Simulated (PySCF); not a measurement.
Gas-phase reaction: 2 H2O + 2 AlO → Al(OH)3 + AlOH

Computed with PySCF (xtb for GFN2) and rigid-rotor harmonic-oscillator thermochemistry at 1 bar. † marks an energy on the PBE0/def2-TZVP geometry and frequencies; other levels use their own. Open shells (unrestricted): AlO (multiplicity 2); the rest are closed-shell singlets. GFN2 has no spin-polarisation term. Al(OH)3: computed as isolated molecules; such fragments, hydroxides, amides, oligomers or adducts are transient or little studied in the gas.

| level | ΔH°(298 K), kJ |
|---|---|
| GFN2-xTB | ? |
| M06-2X/def2-TZVP† | ? |
| PBE/def2-TZVP† | -752 |
| PBE0/def2-QZVP† | -813 |
| PBE0/def2-SVP† | -845 |
| PBE0/def2-TZVP | -817 |
| ωB97M-V/def2-TZVP† | ? |

Problem. Some entries are withheld; supply them.

Solution. 
- GFN2-xTB, ΔH°(298 K), kJ: -794
- M06-2X/def2-TZVP†, ΔH°(298 K), kJ: -876
- ωB97M-V/def2-TZVP†, ΔH°(298 K), kJ: -856
